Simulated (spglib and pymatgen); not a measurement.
## YbNi3: one structure

A powder of YbNi3 is trigonal.

Simulated powder pattern, Fe Kα, λ = 1.93735 Å (kinematic, ideal powder, no thermal factors, no anomalous dispersion; the 18 strongest lines at most, above 1 %, up to 2θ = 90°):

| 2θ (°) | I/Imax (%) |
|---|---|
| 26.95 | 14 |
| 28.03 | 5.4 |
| 42.69 | 57 |
| 46.67 | 42 |
| 46.84 | 59 |
| 54.86 | 40 |
| 55.47 | 100 |
| 55.55 | 9.8 |
| 57.93 | 11 |
| 58.22 | 10 |
| 59.97 | 14 |
| 60.18 | 13 |
| 65.15 | 6.6 |
| 75.16 | 8.9 |
| 84.08 | 19 |
| 86.88 | 16 |
| 87.01 | 12 |
| 88.38 | 9.5 |

Problem. Assign Miller indices and find the cell.

Solution. Centring R, a = b = 4.8745 Å, c = 24.0015 Å, α = β = 90.00°, γ = 120.00°. Lines: 26.95° (1 0 -1 1), 28.03° (0006), 42.69° (1 0 -1 7), 46.67° (0 1 -1 8), 46.84° (1 1 -2 0), 54.86° (0 2 -2 1), 55.47° (1 1 -2 6), 55.55° (2 0 -2 2), 57.93° (0 0 0 12), 58.22° (0 2 -2 4), 59.97° (0 1 -1 11), 60.18° (2 0 -2 5), 65.15° (1 1 -2 9), 75.16° (0 1 -1 14), 84.08° (2 1 -3 7), 86.88° (1 2 -3 8), 87.01° (3 0 -3 0), 88.38° (0 2 -2 13). The structure behind the pattern has space group R-3m, hexagonal axes (No. 166); the lines alone need not fix it.

Structure: Materials Project mp-1095559, relaxed with DFT. Analysis: spglib and pymatgen, 0.01 Å.
